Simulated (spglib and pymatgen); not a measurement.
Space group P-3m1 (No. 164); a = 3.9883 Å, b = 3.9883 Å, c = 6.9173 Å, α = 90.00°, β = 90.00°, γ = 120.00°

```tsv
atom	site	symmetry	x	y	z
Yb	1a	-3m.	0.0000	0.0000	0.0000
Mn	2d	3m.	0.6667	0.3333	0.3829
As	2d	3m.	0.3333	0.6667	0.2682
```

Question: How many optical modes are there at Γ, of which symmetry, and which show in IR and Raman spectra?

Answer: Point group -3m, 5 atoms in the primitive cell, 15 modes. Γ = 2A1g + 2Eg + 3A2u + 3Eu. Acoustic: A2u + Eu. IR active: 2A2u + 2Eu. Raman active: 2A1g + 2Eg. Silent: none. (Labels as in phonopy's character tables, standard setting.)

The structure is the DFT-relaxed one (GGA, GGA+U or r2SCAN) of Materials Project entry mp-9592. (spglib and pymatgen; tolerance 0.01 Å.)
